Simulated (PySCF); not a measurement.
Gas-phase reaction: 3 SiCl3F = SiF3 + Cl + 2 SiCl4

Method: PySCF energies (xtb for GFN2) plus ideal-gas RRHO corrections (1 bar). † marks an energy on the PBE0/def2-TZVP geometry and frequencies; other levels use their own. CCSD(T) freezes the core. Open shells (unrestricted): SiF3 (multiplicity 2), Cl (multiplicity 2, electronic degeneracy 6); the rest are closed-shell singlets. GFN2 has no spin-polarisation term. Spin-orbit splitting is ignored; it lowers the true energy and changes the entropy of Cl. CCSD(T) isn't extrapolated to the basis-set limit; its ΔH°(298 K) is 455.9 kJ in def2-SVP and 479.3 kJ in def2-TZVPP. The harmonic model lacks anharmonicity and excited electronic states, which grow with temperature; levels with a mode under 35 cm⁻¹ are left out.

ΔH° and ΔS° at 298 K: CCSD(T)/def2-SVP† 456 kJ, 120 J/K; CCSD(T)/def2-TZVPP† 479 kJ, 120 J/K; GFN2-xTB 456 kJ, 116 J/K; HF/def2-TZVP† 377 kJ, 120 J/K.

With the heat capacities included, give log10 K (1 bar) at 1200, 1400, 1600, 2000, 2500 K from CCSD(T)/def2-SVP†, CCSD(T)/def2-TZVPP†, GFN2-xTB, HF/def2-TZVP†.


```json
[
 {"T (K)": "1200", "CCSD(T)/def2-SVP†": "-13.6", "CCSD(T)/def2-TZVPP†": "-14.6", "GFN2-xTB": "-13.8", "HF/def2-TZVP†": "-10.2"},
 {"T (K)": "1400", "CCSD(T)/def2-SVP†": "-10.8", "CCSD(T)/def2-TZVPP†": "-11.6", "GFN2-xTB": "-11.0", "HF/def2-TZVP†": "-7.8"},
 {"T (K)": "1600", "CCSD(T)/def2-SVP†": "-8.7", "CCSD(T)/def2-TZVPP†": "-9.4", "GFN2-xTB": "-8.9", "HF/def2-TZVP†": "-6.1"},
 {"T (K)": "2000", "CCSD(T)/def2-SVP†": "-5.7", "CCSD(T)/def2-TZVPP†": "-6.3", "GFN2-xTB": "-6.0", "HF/def2-TZVP†": "-3.7"},
 {"T (K)": "2500", "CCSD(T)/def2-SVP†": "-3.4", "CCSD(T)/def2-TZVPP†": "-3.8", "GFN2-xTB": "-3.6", "HF/def2-TZVP†": "-1.7"}
]
```
